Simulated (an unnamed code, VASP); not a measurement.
# SbTe2Pb in two plane-wave programs

Aim: how closely do two programs agree when they are given the same cell, functional and k mesh? The cell is invented: As first built, before any earlier steps moved the atoms (in the runner's words): it takes the SbPbS2 structure with some of its atoms replaced by other elements, volume scaled by an estimate. It may not be a known or stable phase. The cell is taken from a series of VASP runs on this material, whose earlier steps may have relaxed, scaled or displaced it; both programs get it as it stands.

Method: plane waves, with VASP 6.6.1 beside it; single point at PBE, in the unnamed code.

**1. Set-up**

Symmetry: Amm2, No. 38, orthorhombic system. Conventional cell: a = 4.781 Å, b = 4.384 Å, c = 12.404 Å, α = 90.00°, β = 90.00°, γ = 90.00°. Nearest to Pb lie 7 Te at 3.18 to 3.73 Å and 2 Sb at 3.79 Å. Nearest to Te lie 3 Pb at 3.18 to 3.73 Å and 4 Sb at 3.24 Å. Nearest to Te lie 1 Sb at 2.89 Å and 4 Pb at 3.27 Å. Nearest to Sb lie 5 Te at 2.89 to 3.24 Å. As first built, before any earlier steps moved the atoms (in the runner's words): sites of the SbPbS2 structure (space group 38) filled with other elements, volume scaled by an estimate. Farther neighbours and most contacts between anions are not listed.

Coordinates:

```xyz
4
Lattice="4.7806 0.0000 0.0000 0.0000 2.1920 6.2021 0.0000 -2.1920 6.2021" Properties=species:S:1:pos:R:3 pbc="T T T"
Pb    2.3903    0.0000    1.3951
Te    2.3903    0.0000    4.5735
Te    0.0000    0.0000    7.9755
Sb    0.0000    0.0000   10.8644
```

**2. VASP: single point, PBE**

A single point gives forces, pressure and levels at one fixed geometry, so differences don't come from the geometry; what else differs is listed under the comparison.

Lines of VASP's logs that name or quote its potential files are left out.

Contents of INCAR:

```
SYSTEM = SbTe2Pb
PREC = Accurate
ENCUT = 400
EDIFF = 1E-06
NELM = 100
ISMEAR = -1
SIGMA = 0.05
LREAL = .FALSE.
ALGO = Normal
GGA = PE
NBANDS = 21
LORBIT = 11
LWAVE = .FALSE.
LCHARG = .FALSE.
KPAR = 2
ISIF = 2
```

Contents of POSCAR:

```
SbTe2Pb
1.0
    4.7805921609      0.0000000000      0.0000000000
    0.0000000000      2.1920039451      6.2021190692
    0.0000000000     -2.1920039451      6.2021190692
Pb Te Sb
1 2 1
Direct
    0.5000000000      0.1124664557      0.1124664557
    0.5000000000      0.3687056662      0.3687056662
    0.0000000000      0.6429659419      0.6429659419
    0.0000000000      0.8758619361      0.8758619361
```

Contents of KPOINTS:

```
Automatic mesh
0
Gamma
5 6 6
0 0 0
```

The projector-augmented-wave data sets are Pb_d, Te and Sb (PBE family, release 64).

The run is started by

```bash
$ mpirun -np 2 vasp_std
```

Numbers of over 12 decimals in the logs are rounded to 6 here.

Output:

```text
[banner, memory and clock lines left out]
running    2 mpi-ranks, on    1 nodes
 distrk:  each k-point on    1 cores,    2 groups
 distr:  one band on    1 cores,    1 groups

 POSCAR found type information on POSCAR PbTeSb
 POSCAR found :  3 types and       4 ions
 LDA part: xc-table for (Slater+PW92), standard interpolation
 POSCAR, INCAR and KPOINTS ok, starting setup
 FFT: planning ... GRIDC
 FFT: planning ... GRID_SOFT
 FFT: planning ... GRID
 WAVECAR not read
 entering main loop
       N       E                     dE             d eps       ncg     rms          rms(c)
DAV:   1     0.216737884561E+03    0.21674E+03   -0.10833E+04  1638   0.106E+03
DAV:   2     0.489233241339E+01   -0.21185E+03   -0.20328E+03  1824   0.288E+02
DAV:   3    -0.140278502034E+02   -0.18920E+02   -0.18262E+02  2060   0.926E+01
DAV:   4    -0.146609452764E+02   -0.63310E+00   -0.63052E+00  2112   0.202E+01
DAV:   5    -0.146816673612E+02   -0.20722E-01   -0.20717E-01  2222   0.325E+00    0.674E+00
DAV:   6    -0.145647130166E+02    0.11695E+00   -0.21166E-01  2090   0.339E+00    0.438E+00
DAV:   7    -0.145655446690E+02   -0.83165E-03   -0.10351E-01  1923   0.183E+00    0.743E-01
DAV:   8    -0.145636814650E+02    0.18632E-02   -0.12940E-02  1833   0.926E-01    0.371E-01
DAV:   9    -0.145639500182E+02   -0.26855E-03   -0.15388E-03  1901   0.258E-01    0.497E-02
DAV:  10    -0.145639647612E+02   -0.14743E-04   -0.91927E-05  1956   0.646E-02    0.345E-02
DAV:  11    -0.145639695274E+02   -0.47662E-05   -0.22306E-05  2121   0.330E-02    0.159E-02
DAV:  12    -0.145639692000E+02    0.32738E-06   -0.23689E-06  1701   0.915E-03
   1 F= -.14563969E+02 E0= -.14552294E+02  d E =-.233499E-01
```

Parts of OUTCAR (step 2):

```text
ion  position               nearest neighbor table
   1  0.500  0.112  0.112-   2 3.18   3 3.27   3 3.27   3 3.27   3 3.27   2 3.73   2 3.73   4 3.79
                             4 3.79
   2  0.500  0.369  0.369-   1 3.18   4 3.24   4 3.24   4 3.24   4 3.24   1 3.73   1 3.73
   3  0.000  0.643  0.643-   4 2.89   1 3.27   1 3.27   1 3.27   1 3.27
   4  0.000  0.876  0.876-   3 2.89   2 3.24   2 3.24   2 3.24   2 3.24   1 3.79   1 3.79

  LATTYP: Found a base centered orthorhombic cell.
 ALAT       =     4.3840078902
 B/A-ratio  =     2.8294287896
 C/A-ratio  =     1.0904615778

 Subroutine GETGRP returns: Found  4 space group operations
 (whereof  4 operations were pure point group operations)

The static configuration has the point symmetry C_2v.

 Found     39 irreducible k-points:

   k-points           NKPTS =     39   k-points in BZ     NKDIM =     39   number of bands    NBANDS=     21

   dimension x,y,z NGX =    32 NGY =   48 NGZ =   48
   dimension x,y,z NGXF=    64 NGYF=   96 NGZF=   96

   ENCUT  =  400.0 eV  29.40 Ry    5.42 a.u.   7.80 10.73 10.73*2*pi/ulx,y,z

   NELECT =      31.0000    total number of electrons

 k-points in reciprocal lattice and weights: Automatic mesh
   0.00000000  0.00000000  0.00000000       0.006
   0.20000000  0.00000000  0.00000000       0.011
   0.40000000  0.00000000  0.00000000       0.011
   0.00000000  0.16666667 -0.00000000       0.022
   0.20000000  0.16666667 -0.00000000       0.044
   0.40000000  0.16666667 -0.00000000       0.044
   0.00000000  0.33333333  0.00000000       0.022
   0.20000000  0.33333333  0.00000000       0.044
   0.40000000  0.33333333  0.00000000       0.044
[...]
0.20000000  0.50000000  0.50000000       0.011
   0.40000000  0.50000000  0.50000000       0.011

 average (electrostatic) potential at core
       1 -91.3062       2 -88.1978       3 -88.1635       4 -86.8847

 E-fermi :   6.4126

 k-point     1 :       0.0000    0.0000    0.0000
  band No.  band energies     occupation
    ...
     11       2.3107      2.00000
     12       3.6228      2.00000
     13       4.2189      2.00000
     14       4.2711      2.00000
     15       4.9912      2.00000
     16       8.7864      0.00000
     17       9.0158      0.00000
     18       9.1934      0.00000
     19       9.2672      0.00000
     20       9.9417      0.00000
    ...

 k-point     2 :       0.2000    0.0000    0.0000
  band No.  band energies     occupation
    ...
     11       3.0432      2.00000
     12       3.8906      2.00000
     13       4.4755      2.00000
     14       4.5236      2.00000
     15       4.7215      2.00000
     16       7.8117      0.00000
     17       8.1049      0.00000
     18       8.8193      0.00000
     19       9.2219      0.00000
     20       9.6387      0.00000
    ...

 k-point     3 :       0.4000    0.0000    0.0000
  band No.  band energies     occupation
    ...
     12       4.6270      2.00000
     13       4.7902      2.00000
     14       5.0277      2.00000
     15       5.5292      2.00000
     16       6.3663      1.43249
     17       6.5246      0.19259
     18       7.6591      0.00000
     19       7.8298      0.00000
     20       9.8732      0.00000
     21      10.7040      0.00000

  Total       -0.0266673      0.0186164     -0.0051269      0.0000000      0.0000000      0.0000000
  in kB       -0.3286971      0.2294628     -0.0631936      0.0000000      0.0000000      0.0000000
  external PRESSURE =      -0.0541427 kB  Pullay stress =       0.0000000 kB

  energy-cutoff  :      400.00
  volume of cell :      129.98
      direct lattice vectors                 reciprocal lattice vectors
     4.780592161  0.000000000  0.000000000     0.209179107  0.000000000  0.000000000
     0.000000000  2.192003945  6.202119069     0.000000000  0.228101779  0.080617607
     0.000000000 -2.192003945  6.202119069     0.000000000 -0.228101779  0.080617607

 POSITION                                       TOTAL-FORCE (eV/Angst)
 -----------------------------------------------------------------------------------
      2.39030      0.00000      1.39506         0.000000      0.000000      0.006300
      2.39030      0.00000      4.57351         0.000000      0.000000      0.000853
      0.00000      0.00000      7.97550         0.000000      0.000000      0.002523
      0.00000      0.00000     10.86440         0.000000      0.000000     -0.009677
 -----------------------------------------------------------------------------------
    total drift:                                0.000000     -0.000000     -0.000465

  FREE ENERGIE OF THE ION-ELECTRON SYSTEM (eV)
  ---------------------------------------------------
  free  energy   TOTEN  =       -14.5639692000 eV

  energy  without entropy=      -14.5406192516  energy(sigma->0) =      -14.55229423

 total charge
# of ion       s       p       d       tot
------------------------------------------
    1        1.450   0.586   9.828  11.864
    2        1.407   1.879   0.029   3.315
    3        1.391   1.946   0.027   3.364
    4        1.258   1.015   0.032   2.306
--------------------------------------------------
tot          5.507   5.426   9.916  20.849

[... 3 further parts left out ...]
```

The run ends at a pressure of -0.01 GPa, with forces up to 0.0097 eV/Å.

**3. The unnamed code: single point, PBE**

The unnamed code runs on its default PAW (the set named soft_2) files.

The same cell, functional, mesh and smearing now go to the unnamed code, which takes its cutoff from its data sets.

Contents of input.yaml:

```yaml
crystal:
  lattice:
    - [4.7805921609, 0.0, 0.0]
    - [0.0, 2.1920039451, 6.2021190692]
    - [0.0, -2.1920039451, 6.2021190692]
  atoms:
    - { symbol: Pb, position: [0.5, 0.1124664557, 0.1124664557] }
    - { symbol: Te, position: [0.5, 0.3687056662, 0.3687056662] }
    - { symbol: Te, position: [0.0, 0.6429659419, 0.6429659419] }
    - { symbol: Sb, position: [0.0, 0.8758619361, 0.8758619361] }
hamiltonian:
  xc: pbe
  pseudopotentials: { kind: paw }
kpoints:
  mp_grid: { grid: [5, 6, 6] }
scf:
  occupations: { method: fermi_dirac, width: 0.05 }
  n_extra_bands: 5
output:
  forces: true
  stress: true
  eigenvalues: true
```

The run is started by

```bash
$ dft run input.yaml --threads 2 --pin off --max-ram 4608MiB --backend cpu --events-out ev --progress --plain --runs-dir out
```

Output:

```text
scf.n_extra_bands = 5 over 31 filled bands (N_el = 61.0): the run solves 36 bands
Engine: dft, aarch64-unknown-linux-gnu
Pseudopotentials: kind: paw
Pseudopotential: Pb, paw, valence charge 14, recommended cutoff 420 eV (normal), Pb.paw
Pseudopotential: Te, paw, valence charge 16, recommended cutoff 420 eV (normal), Te.paw
Pseudopotential: Sb, paw, valence charge 15, recommended cutoff 420 eV (normal), Sb.paw
Functional definition: PBE
  parameter kappa = 0.804
  parameter beta = 0.066725
  exchange = pbe_x(kappa = kappa, mu = beta*pi^2/3)
  correlation = pbe_c(beta = beta)
Crystal: 4 atoms, lattice volume = 129.985 Å³
Basis set: ecut = 420 eV, 2529 PW (Γ), exchange–correlation on 64×90×90 points (8 copies of the dense FFT grid, shifted against one another)
Bands: 36, of which v1, the nominal top of the filled ones, is band 31 counted from 1 (30 counted from 0)
Symmetry: 4 space group operations
Space group: Amm2 (ITA 38), of the structure as read, at distance tolerance 5.1e-5 Å
k-points: 39 of 180 (time reversal used)
Non-local potential: Pb, projectors of the file, l = 0: 2, l = 1: 2, l = 2: 2, l = 3: 2
Non-local potential: Te, projectors of the file, l = 0: 2, l = 1: 2, l = 2: 2, l = 3: 2
Non-local potential: Sb, projectors of the file, l = 0: 2, l = 1: 2, l = 2: 2, l = 3: 2
PAW form: soft (Blöchl's): semilocal exchange-correlation on the pseudo side does not see the compensation charge
PAW one-centre angular grid: Pb, 590 points (default); XC on 64 Gauss nodes
PAW one-centre angular grid: Te, 590 points (default); XC on 64 Gauss nodes
PAW one-centre angular grid: Sb, 590 points (default); XC on 64 Gauss nodes
Initial density: superposition of atomic densities (neutral atoms: chi_scale 0, normalization atom), corrected by the library's trained network
Initial wavefunctions: pseudopotential atomic-orbital guess
Functional: x = pbe(κ = 0.804, μ = 0.219515), c = pbe(β = 0.066725)
SCF iter   1: F=—  HF=-32351.395263 eV  |F-HF|=—  |Δ(HF+E_count)|=         —  Δρ=1.47e-3  dr2=7.01e-3  ethr=1.77e-3  ⟨swp⟩=8.3  Hψ=6117  notcnv=0
preconditioner: auto → Kerker (q_TF=auto, 2.405 Å⁻¹)  [metal: Δε(μ)=0.019 eV  Ē_g=11.484 eV  σ=0.050 eV  W_gap=0.09  n_scr=26 (ndim 8)  ℏωp=18.1 eV  f_vac=0.002  D(μ)=2.98/eV (n_scr^D=22)]
SCF iter   2: F=—  HF=-32351.391835 eV  |F-HF|=—  |Δ(HF+E_count)|=   3.43e-3  Δρ=9.36e-4  dr2=3.26e-3  ethr=1.15e-5  ⟨swp⟩=2.0  Hψ=2568  notcnv=0
SCF iter   3: F=—  HF=-32351.391600 eV  |F-HF|=—  |Δ(HF+E_count)|=   2.35e-4  Δρ=3.76e-4  dr2=2.85e-4  ethr=5.34e-6  ⟨swp⟩=2.6  Hψ=2091  notcnv=0
SCF iter   4: F=—  HF=-32351.391494 eV  |F-HF|=—  |Δ(HF+E_count)|=   1.06e-4  Δρ=2.03e-4  dr2=1.05e-4  ethr=4.67e-7  ⟨swp⟩=2.6  Hψ=2461  notcnv=0
SCF iter   5: F=—  HF=-32351.391475 eV  |F-HF|=—  |Δ(HF+E_count)|=   1.92e-5  Δρ=9.33e-5  dr2=1.31e-5  ethr=1.72e-7  ⟨swp⟩=2.9  Hψ=2676  notcnv=0
SCF iter   6: F=—  HF=-32351.391443 eV  |F-HF|=—  |Δ(HF+E_count)|=   3.12e-5  Δρ=2.74e-5  dr2=1.29e-6  ethr=2.15e-8  ⟨swp⟩=2.0  Hψ=2192  notcnv=0
SCF iter   7: F=—  HF=-32351.391443 eV  |F-HF|=—  |Δ(HF+E_count)|=   1.51e-7  Δρ=7.28e-6  dr2=1.39e-7  ethr=2.11e-9  ⟨swp⟩=2.0  Hψ=2193  notcnv=0
SCF iter   8: F=-32351.391443 eV  HF=-32351.391443 eV  |F-HF|=2.41e-8  |Δ(HF+E_count)|=   5.77e-8  Δρ=5.11e-6  dr2=3.06e-8  ethr=1.64e-10  ⟨swp⟩=7.9  Hψ=5746  notcnv=0
SCF 1 converged in 8 iterations: F = -32351.391443 eV  dr2 = 3.06e-8
  greatest PAW one-centre occupation: 0.998 electrons in one spin orbital (limit 2), on the Te atom at site 1 (counted from 0), in its partial waves of l = 2
SCF converged after 8 iterations
Free energy (F): -32351.391443 eV
Harris-Foulkes:  -32351.391443 eV  (|F-HF|=2.41e-8)
Internal energy: -32351.368145 eV  (E = F + TS)
E sigma→0 (E₀):  -32351.379794 eV
Entropy (-TS):   -0.023298 eV (-5.825 meV/atom)
Fermi energy:    9.398227 eV
--- Per-component energies (eV) ---
  E_band       = -741.957293
  E_kinetic    = 853.275973
  E_local      = -5122.106128  (includes V_loc(G=0)·N_el)
  E_nonlocal   = 90.585287
  E_hartree    = 2728.474434
  E_xc         = -607.124089
  E_vxc        = -435.883989  (∫ρ·V_xc dr)
  E_paw        = -24303.089508  (= ΣΔE_a)
  E_vpaw       = -1584.763534  (= ΣTr[D̂ρ^β])
  E_aug_tail   = -0.000343  (compensation charges beyond the density's cutoff)
  E_ewald      = -5991.383772
  E_smearing   = -0.023298  (= −TS)
  E_closure    = 0.000000  (closes the sum)
  Σ components = -32351.391443   (vs F -32351.391443, Δ=0.00e0)
--- Forces (eV/Å), atoms counted from 1 ---
  atom   1  Pb     0.00000000    -0.00000000     0.01228016
  atom   2  Te     0.00000000     0.00000000    -0.00152094
  atom   3  Te     0.00000000     0.00000000     0.01655015
  atom   4  Sb     0.00000000     0.00000000    -0.02729685
  max |Σ_I F_I| component: 1.25e-5 eV/Å
--- Stress (GPa, compression-positive) ---
        0.025083       0.000000      -0.000000
        0.000000       0.078538       0.000000
       -0.000000       0.000000      -0.023055
  P = ⅓ Tr σ = 0.0269 GPa (0.269 kbar)
--- Band table (eV; the first three rows and the last of 39) ---
  k-point 0: bands = [... 27 lower, 7.2023, 7.2554, 7.9740, 11.7738, 12.0057, 12.1809, 12.2599, 12.9370, ... 1 higher]
  k-point 1: bands = [... 27 lower, 7.4195, 7.4233, 8.1750, 10.7615, 11.1197, 11.6298, 12.1603, 12.3640, ... 1 higher]
  k-point 2: bands = [... 27 lower, 7.3789, 7.8094, 8.4502, 9.4119, 9.4465, 10.4390, 11.0527, 11.4130, ... 1 higher]
  k-point 38: bands = [... 27 lower, 8.1521, 8.1571, 8.5855, 9.0546, 9.6801, 9.7450, 10.7802, 11.4815, ... 1 higher]
```

Wall time 18 s (2 threads of Arm Neoverse N1, shared host); peak memory 0.46 GiB; 35 s of CPU time.

The run ends at a pressure of 0.03 GPa, with forces up to 0.027 eV/Å.

**4. Side by side**

Known differences besides the potentials themselves: the data sets hold 61 valence electrons in the unnamed code (default PAW (the set named soft_2) files) and 31 in VASP; the cutoff is 420 eV in the unnamed code and 400 eV in VASP; VASP leaves aspherical gradient terms in its spheres out (LASPH is not set), the unnamed code keeps them. Total energies have different zeros and are not compared.

Compared:

```csv
quantity,unnamed code,VASP,difference
pressure (GPa),0.03,-0.01,+0.03
```

At this near-relaxed geometry the largest component of a force difference is 18 meV/Å. The unnamed code's pressure holds a Pulay correction of 0.03 GPa; VASP's holds none.

**5. Results**

```json
{
  "difference in pressure (single point, PBE)": "0.032 GPa",
  "r.m.s. force difference (single point, PBE)": "6.8 meV/Å"
}
```

The r.m.s. force difference is 6.8 meV/Å (single point, PBE), within the 12 meV/Å picked in this series as the mark of a large difference. Such differences can come from data sets, numerical settings and the points named under the comparisons, not from the functional's error against experiment.

[Lines on the potential files, build, host, timing and source positions are cut from VASP's logs without a mark.]

[Logs are printed without paths, hosts, clocks, repeated set-up lines and the standing remarks that a program may print on its own settings, such as how far it seeks lower states.]

[Hosts, paths, dates, database ids (printed as entryN), source tags and the programs' standing remarks are cut or masked in the printed files.]
